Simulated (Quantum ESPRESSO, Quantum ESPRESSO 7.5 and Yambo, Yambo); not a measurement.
## Quasiparticle gap of TeAsBr (1T monolayer (Janus)) in Yambo

Aim: the G0W0 gap of TeAsBr (1T monolayer (Janus)) on PBE, step by step.

Main program and level: Quantum ESPRESSO 7.5 and Yambo 5.3.0; PBE and many-body steps on it, plane waves.

Most raw output is cut from this account.

### Step 1. Starting point

The cell holds 3 atoms: 1 As, 1 Te and 1 Br. Cell: a = 3.987 Å, b = 3.987 Å, c = 15.000 Å, α = 90.0°, β = 90.0°, γ = 120.0°. Vacuum lies along c.

The structure was relaxed with PBE. The runs that relaxed it are not among those shown. Spin-orbit coupling is left out unless a step names it.

### Step 2. Ground state

This step: Quantum ESPRESSO 7.5; DFT, PBE, plane waves, norm-conserving pseudopotentials.

The ground-state density comes first.

The input, pw.in:

```
&control
  calculation = 'scf'
  prefix = 'x'
  outdir = 'o'
  pseudo_dir = 'pseudo'
/
&system
  ibrav = 0
  nat = 3
  ntyp = 3
  ecutwfc = 100.0
  nbnd = 37
  force_symmorphic = .true.
/
&electrons
  conv_thr = 1e-10
  electron_maxstep = 80
  mixing_beta = 0.5
/
ATOMIC_SPECIES
  As 74.922 As.upf
  Te 127.6 Te.upf
  Br 79.904 Br.upf
CELL_PARAMETERS angstrom
  3.9874902324 -0.0000000001 0.0000000000
  -1.9937451161 3.4532678387 0.0000000000
  0.0000000000 0.0000000000 15.0000000000
ATOMIC_POSITIONS crystal
  As 0.0000000000 0.0000000000 0.5023756543
  Te 0.3333333333 0.6666666667 0.6091796630
  Br 0.6666666667 0.3333333333 0.3884446827
K_POINTS automatic
  9 9 1 0 0 0
```

Command:

```
> OMP_NUM_THREADS=1 mpirun -n 4 pw.x -nk 4 -in pw.in > pw.out
```

It took 59 s on 4 MPI ranks of Arm Neoverse V1, shared host; peak memory 1 GiB; 4 min of CPU time.

This step gave:

| Item | Value |
| --- | --- |
| total energy | -19623.6362 eV |
| gap | 1.415 eV |
| k of the valence top | 0.1111, 0.1111, 0 |
| k of the conduction bottom | 0, 0, 0 |
| least direct gap | 1.902 eV |

The gap is indirect, with the least direct gap 0.49 eV higher.

### Step 3. Bands along the symmetry lines

The cheap functional maps the bands first; the places of the edges decide which points the dearer methods must see.

The input, pw.in:

```
&control
  calculation = 'bands'
  prefix = 'x'
  outdir = 'o'
  pseudo_dir = 'pseudo'
/
&system
  ibrav = 0
  nat = 3
  ntyp = 3
  ecutwfc = 100.0
  nbnd = 38
  force_symmorphic = .true.
/
&electrons
  conv_thr = 1e-9
  electron_maxstep = 80
  diago_full_acc = .true.
  diago_thr_init = 5e-6
/
ATOMIC_SPECIES
  As 74.922 As.upf
  Te 127.6 Te.upf
  Br 79.904 Br.upf
CELL_PARAMETERS angstrom
  3.9874902324 -0.0000000001 0.0000000000
  -1.9937451161 3.4532678387 0.0000000000
  0.0000000000 0.0000000000 15.0000000000
ATOMIC_POSITIONS crystal
  As 0.0000000000 0.0000000000 0.5023756543
  Te 0.3333333333 0.6666666667 0.6091796630
  Br 0.6666666667 0.3333333333 0.3884446827
K_POINTS crystal
  25
  0.00000000 0.00000000 0.00000000 1
  0.06250000 0.00000000 0.00000000 1
  0.12500000 0.00000000 0.00000000 1
  0.18750000 0.00000000 0.00000000 1
  0.25000000 0.00000000 0.00000000 1
  0.31250000 0.00000000 0.00000000 1
  0.37500000 0.00000000 0.00000000 1
  0.43750000 0.00000000 0.00000000 1
  0.50000000 0.00000000 0.00000000 1
  0.47916667 0.04166667 0.00000000 1
  0.45833333 0.08333333 0.00000000 1
  0.43750000 0.12500000 0.00000000 1
  0.41666666 0.16666666 0.00000000 1
  0.39583333 0.20833333 0.00000000 1
  0.37500000 0.25000000 0.00000000 1
  0.35416666 0.29166666 0.00000000 1
  0.33333333 0.33333333 0.00000000 1
  0.29166666 0.29166666 0.00000000 1
  0.25000000 0.25000000 0.00000000 1
  0.20833333 0.20833333 0.00000000 1
  0.16666666 0.16666666 0.00000000 1
  0.12500000 0.12500000 0.00000000 1
  0.08333333 0.08333333 0.00000000 1
  0.04166667 0.04166667 0.00000000 1
  0.00000000 0.00000000 0.00000000 1
```

Elapsed: 32 s, on 4 MPI ranks; peak memory 0.82 GiB; 2.1 min of CPU time.

Numbers from this step:

| Item | Value |
| --- | --- |
| gap | 1.433 eV |
| k of the valence top | 0.125, 0.125, 0 |
| k of the conduction bottom | 0, 0, 0 |
| least direct gap | 1.859 eV |

The gap is 1.433 eV, +0.018 eV from the run before at this level.

Electronic bands along the path, in eV, zero at the top of the highest filled band:

```
  point  band 29  band 30  band 31  band 32  band 33  band 34  band 35  band 36
      Γ    -1.55    -0.63    -0.54    -0.54     1.43     2.23     2.23     4.89
halfway    -2.35    -1.40    -0.69    -0.31     2.01     2.89     3.30     5.56
      M    -2.87    -1.53    -1.01    -0.93     2.22     3.23     3.40     5.33
halfway    -3.06    -1.46    -1.25    -0.57     2.61     3.24     3.54     5.93
      K    -3.61    -1.52    -1.18    -0.53     2.63     3.55     3.70     7.52
halfway    -2.24    -1.40    -1.06    -0.09     2.30     2.89     3.40     5.77
      Γ    -1.55    -0.63    -0.54    -0.54     1.43     2.23     2.23     4.89
```

### Step 4. Empty states on the mesh, 6×6×1 mesh, 99 bands

The sums over transitions need many empty states on a uniform mesh; this step solves for them.

The input, pw.in:

```
&control
  calculation = 'nscf'
  prefix = 'x'
  outdir = 'o'
  pseudo_dir = 'pseudo'
/
&system
  ibrav = 0
  nat = 3
  ntyp = 3
  ecutwfc = 100.0
  nbnd = 99
  force_symmorphic = .true.
/
&electrons
  conv_thr = 1e-9
  electron_maxstep = 80
  diago_full_acc = .true.
  diago_thr_init = 5e-6
/
ATOMIC_SPECIES
  As 74.922 As.upf
  Te 127.6 Te.upf
  Br 79.904 Br.upf
CELL_PARAMETERS angstrom
  3.9874902324 -0.0000000001 0.0000000000
  -1.9937451161 3.4532678387 0.0000000000
  0.0000000000 0.0000000000 15.0000000000
ATOMIC_POSITIONS crystal
  As 0.0000000000 0.0000000000 0.5023756543
  Te 0.3333333333 0.6666666667 0.6091796630
  Br 0.6666666667 0.3333333333 0.3884446827
K_POINTS automatic
  6 6 1 0 0 0
```

Run time: 55 s. Hardware: 4 MPI ranks; peak memory 1.2 GiB; 3.6 min of CPU time.

This step gave:

```yaml
gap: 1.449 eV
k_of_the_valence_top: 0, 0.1667, 0
k_of_the_conduction_bottom: 0, 0, 0
least_direct_gap: 1.833 eV
k_points_computed: 7
lowest_point_of_the_top_converged_band_above_the_valence_top: 27.23 eV
```

On this mesh the gap is 1.449 eV. The earlier step found 1.415 eV, so this mesh misses an edge.

### Step 5. Conversion and set-up

This step: Yambo 5.3.0; conversion and set-up on PBE, plane waves, norm-conserving pseudopotentials.

The states are converted to the many-body program's format and the q mesh is built.

Command:

```
> (cd o/x.save; p2y > p2y.log; mv SAVE ../..); yambo > setup.log
```

### Step 6. Screening and self-energy, 6×6×1 mesh, 99 bands, screening to 74.8 eV

Now the one-shot GW correction: screening in the RPA, then the self-energy of the levels asked for.

This step: G0W0 on PBE, plane waves, norm-conserving pseudopotentials.

The input, gw1.in:

```
HF_and_locXC
gw0
dyson
ppa
em1d
rim_cut
rim_w
RandQpts= 3000000
RandGvec= 100 RL
CUTGeo= "slab z"
RandGvecW= 9 RL
EXXRLvcs= 100 Ry
VXCRLvcs= 400 Ry
Chimod= "HARTREE"
% BndsRnXp
 1 | 99 |
%
NGsBlkXp= 5.5 Ry
% LongDrXp
 1 | 1 | 0 |
%
% GbndRnge
 1 | 99 |
%
DysSolver= "n"
ExtendOut
PPAPntXp= 27.21138 eV
% QPkrange
 2 | 2 | 31 | 34 |
 1 | 1 | 31 | 34 |
%
```

Command:

```
> OMP_NUM_THREADS=1 mpirun -n 4 yambo -F gw1.in -J gw1 -C gw1 > gw1.log
```

Numbers from this step:

| Item | Value |
| --- | --- |
| G0W0 gap on the points computed | 2.661 eV |
| starting gap on the mesh | 1.449 eV |
| k of the valence top | 0, 0.1667, 0 |
| k of the conduction bottom | 0, 0, 0 |
| least direct G0W0 gap on the computed points | 3.039 eV |
| Z at the valence top | 0.7328 |
| Z at the conduction bottom | 0.7396 |

The gap on the mesh goes from 1.45 eV to 2.66 eV, a correction of +1.21 eV. The start differs from the 1.41 eV found before because the two sample other k points.

Limits: finite bands, cutoff and mesh; no spin-orbit coupling. v1 is the top filled band, c1 the lowest empty one. The levels before and after the correction (eV, zero at the valence-band top of each column):

```
           conduction bottom  valence top
Kohn-Sham               1.45         0.00
     G0W0               2.66         0.00
```

```
                    level  energy (eV)
Kohn-Sham         Γ v2-v1       -0.521
Kohn-Sham            Γ c1        1.449
Kohn-Sham            Γ c2        2.243
Kohn-Sham  (0 0.167 0) v2       -0.567
Kohn-Sham  (0 0.167 0) v1        0.000
Kohn-Sham  (0 0.167 0) c1        1.833
Kohn-Sham  (0 0.167 0) c2        2.620
     G0W0         Γ v2-v1       -0.417
     G0W0            Γ c1        2.661
     G0W0            Γ c2        3.540
     G0W0  (0 0.167 0) v2       -0.649
     G0W0  (0 0.167 0) v1        0.000
     G0W0  (0 0.167 0) c1        3.039
     G0W0  (0 0.167 0) c2        3.966
```

### Step 7. Where the time went

Times are wall times on the hardware named with each run, good to a factor of about two.

```
                          step   time  memory (GiB)
                  ground state   59 s           1.0
bands along the symmetry lines   32 s          0.82
      empty states on the mesh   55 s           1.2
```

### Step 8. What came out

```yaml
pbe_gap: 1.41 eV, indirect
g0w0_gap_on_the_mesh: 2.66 eV
g0w0_gap_over_the_zone_rigid_shift: 2.63 eV
gw_settings: 6×6×1 mesh, 99 bands, screening to 74.8 eV, Godby-Needs plasmon pole
known_limits: not at the basis limit; no spin-orbit coupling
```

G0W0 moves the gap on the mesh from 1.45 eV to 2.66 eV (+1.21 eV), with Z of 0.73 and 0.74 at the edges. The mesh misses the band edges by 0.03 eV in all; a rigid shift gives 2.63 eV for the zone. Only 2 of the mesh's irreducible points were corrected, so a valley elsewhere could overtake. The dearest step here is «screening and self-energy». Bands and cutoff are finite, so the gap is not at the basis limit. The miss can reach some tenths of an eV and take either sign; the mesh is an error of its own. In the G0W0 run levels were corrected at 2 k points alone, so a gap called «on the mesh» is the least over those, and an edge elsewhere would be missed. The many-body steps are scalar-relativistic: spin-orbit coupling is not in them.

[Paths, hosts, dates, memory and timing lines, banners, echoed tables and standing remarks are left out of the program output.]

[Logs are printed without paths, hosts, clocks, repeated set-up lines and the standing remarks that a program may print on its own settings, such as how far it seeks lower states.]

[Runs of the session that timed out or met a known fault of the program may be left out.]

[Hosts, paths, dates, database ids (printed as entryN), source tags and the programs' standing remarks are cut or masked in the printed files.]
